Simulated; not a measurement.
A set of related cells and their work function (top / bottom face where they differ).

Cell A: a slab of TaN (rock salt, Fm-3m) cut along (100), 41 atoms, square cell of 6.25 Å (39.0 Å²), symmetry Pmm2 within 0.02 Å, 10.6 Å thick under 16 Å of vacuum, in-plane vectors held at the crystal's; planes from bottom to top: Ta4N4 × 5 | O; added, foreign or displaced atoms, above the top plane: O bound to 2 Ta at 2.02 Å; partly filled levels (a metallic host or states in the gap) with PBE; spin state with PBE: run without spin, k-point mesh 4×4×1.
```
CELL_PARAMETERS angstrom
      6.24692     0.00000     0.00000
      0.00000     6.24692     0.00000
      0.00000     0.00000    26.31439
ATOMIC_POSITIONS crystal
  Ta 0.99797 0.00688 0.31016
  Ta 0.99797 0.49312 0.31016
  N  0.24634 0.25000 0.29331
  N  0.24718 0.75000 0.30211
  Ta 0.49774 0.01332 0.31008
  Ta 0.49774 0.48668 0.31008
  N  0.74940 0.25000 0.29341
  N  0.74874 0.75000 0.30219
  N  0.99804 0.02545 0.38829
  Ta 0.26901 0.25000 0.38447
  N  0.99804 0.47455 0.38829
  Ta 0.22450 0.75000 0.38860
  N  0.49806 0.97337 0.39020
  Ta 0.72698 0.25000 0.38456
  N  0.49806 0.52663 0.39020
  Ta 0.77155 0.75000 0.38861
  Ta 0.99799 0.97994 0.47131
  Ta 0.99799 0.52006 0.47131
  N  0.22946 0.25000 0.46634
  N  0.26603 0.75000 0.47499
  Ta 0.49787 0.01736 0.47390
  Ta 0.49787 0.48264 0.47390
  N  0.76647 0.25000 0.46643
  N  0.72990 0.75000 0.47501
  N  0.99800 0.01940 0.55295
  Ta 0.26793 0.25000 0.54978
  N  0.99800 0.48060 0.55295
  Ta 0.24025 0.75000 0.56019
  N  0.49800 0.98606 0.56192
  Ta 0.72798 0.25000 0.54986
  N  0.49800 0.51394 0.56192
  Ta 0.75584 0.75000 0.56017
  Ta 0.99799 0.98148 0.63203
  Ta 0.99799 0.51852 0.63203
  N  0.22488 0.25000 0.63026
  N  0.25965 0.75000 0.65111
  Ta 0.49794 0.01782 0.64442
  Ta 0.49794 0.48218 0.64442
  N  0.77120 0.25000 0.63032
  N  0.73631 0.75000 0.65109
  O  0.49787 0.25000 0.69784
```

Cell B: a slab of TaN (rock salt, Fm-3m) cut along (100), 21 atoms, square cell of 4.42 Å (19.5 Å²), symmetry Cmm2 within 0.02 Å, 10.6 Å thick under 16 Å of vacuum, in-plane vectors held at the crystal's; planes from bottom to top: Ta2N2 × 5 | O; added, foreign or displaced atoms, above the top plane: O bound to 2 Ta at 2.00 Å; partly filled levels (a metallic host or states in the gap) with PBE; spin state with PBE: run without spin, k-point mesh 7×7×1.
```xyz
21
Lattice="4.4172 0.0000 0.0000 0.0000 4.4172 0.0000 0.0000 0.0000 26.3144" Properties=species:S:1:pos:R:3 pbc="T T T"
N     -0.0268     2.2355     7.7628
Ta    -0.0098     0.0259     8.1528
Ta     2.1827     2.2184     8.1528
N      2.1999     0.0087     7.7632
Ta     0.0711     2.1376    10.1240
N     -0.1135    -0.0785    10.2626
Ta     2.1023     0.1063    10.1251
N      2.2871     2.3222    10.2626
N      0.0298     2.1788    12.3005
Ta    -0.0601    -0.0247    12.5323
Ta     2.2334     2.2687    12.5323
N      2.1434     0.0652    12.3022
Ta    -0.1402     2.3489    14.5612
N      0.0935     0.1287    14.7795
Ta     2.3136    -0.1050    14.5642
N      2.0800     2.1151    14.7795
N     -0.1658     2.3744    16.7180
Ta     0.1059     0.1397    16.9410
Ta     2.0689     2.1027    16.9410
N      2.3408    -0.1322    16.7211
O      1.0863     1.1223    18.3803
```

Cell C: a slab of TaN (rock salt, Fm-3m) cut along (100), 11 atoms, square cell of 3.12 Å (9.8 Å²), symmetry Pmm2 within 0.02 Å, 10.9 Å thick under 15 Å of vacuum, in-plane vectors held at the crystal's; planes from bottom to top: TaN × 4 | N | Ta | O; added, foreign or displaced atoms, above the top plane: O bound to 2 Ta at 1.98 Å; partly filled levels (a metallic host or states in the gap) with PBE; spin state with PBE: run without spin, k-point mesh 10×10×1.
```
CELL_PARAMETERS angstrom
      3.12346     0.00000     0.00000
      0.00000     3.12346     0.00000
      0.00000     0.00000    26.31439
ATOMIC_POSITIONS crystal
  Ta 0.98520 0.00000 0.30594
  N  0.48520 0.50000 0.29143
  N  0.98496 0.00000 0.38723
  Ta 0.48499 0.50000 0.38052
  Ta 0.98487 0.00000 0.47483
  N  0.48487 0.50000 0.46433
  N  0.98470 0.00000 0.56150
  Ta 0.48471 0.50000 0.55252
  Ta 0.98461 0.00000 0.65919
  N  0.48461 0.50000 0.63160
  O  0.98460 0.50000 0.70569
```

All numbers come from an electronic-structure code, plane waves with PAW, the program's default PAW set, cutoff 420 eV, 500 eV for r2SCAN. The structures are at rest with PBE, within the held lattices; other levels are single points on them. Neutral cells; Fermi-Dirac smearing of at most 0.05 eV in the solids, energies taken to zero width. The lattices are those relaxed with PBE, so at other levels the solids can be strained, which adds to the spread. Larger cells are relaxed from a start prepared with the learned potential CHGNet, on a coarser mesh till forces fall under 0.03 eV/Å, which some starts already meet. No structure search was made; lower ones may exist. Spin-orbit coupling is left out. No correction for cell size. A dispersion term ran beside these levels; it doesn't touch the electrons. Vacuum level less Fermi level; the slabs are metallic.

Question: Give the work function (top / bottom face where they differ) (eV) at the level PBE, cell by cell.

Answer: 
```
cell          PBE
----  -----------
A     4.04 / 2.94
B     4.87 / 3.22
C     6.15 / 3.18
```

With PBE the top face's value is lowest for A and highest for C.

Question: How do the other levels compare?

Answer: 
```csv
system,r2SCAN
A,4.00 / 2.82
B,4.91 / 3.15
C,6.26 / 3.09
```

With r2SCAN the top face's value is lowest for A and highest for C.
